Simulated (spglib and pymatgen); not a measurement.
# TlSbO3 in P-31c

```cif
data_O12Sb4Tl4
_chemical_formula_sum 'Tl4 Sb4 O12'
_space_group_name_H-M_alt 'P-31c'
_space_group_IT_number 163
_space_group_name_Hall '-P 3 2c'
_cell_length_a 5.33071
_cell_length_b 5.33071
_cell_length_c 14.72639
_cell_angle_alpha 90.000
_cell_angle_beta 90.000
_cell_angle_gamma 120.000
loop_
_atom_site_label
_atom_site_type_symbol
_atom_site_symmetry_multiplicity
_atom_site_Wyckoff_symbol
_atom_site_fract_x
_atom_site_fract_y
_atom_site_fract_z
_atom_site_occupancy
Tl1 Tl 4 f 0.33333 0.66667 0.07084 1
Sb1 Sb 2 d 0.66667 0.33333 0.25000 1
Sb2 Sb 2 a 0.00000 0.00000 0.25000 1
O1 O 12 i 0.33334 0.04743 0.17480 1
```

How many optical modes are there at Γ, of which symmetry, and which show in IR and Raman spectra?

Point group -3m, 20 atoms in the primitive cell, 60 modes. Γ = 4A1g + 6A2g + 10Eg + 4A1u + 6A2u + 10Eu. Acoustic: A2u + Eu. IR active: 5A2u + 9Eu. Raman active: 4A1g + 10Eg. Silent: 6A2g + 4A1u. (Labels as in phonopy's character tables, standard setting.)

Coordinates from mp-557787 of the Materials Project (computed, not measured). (spglib and pymatgen; tolerance 0.01 Å.)
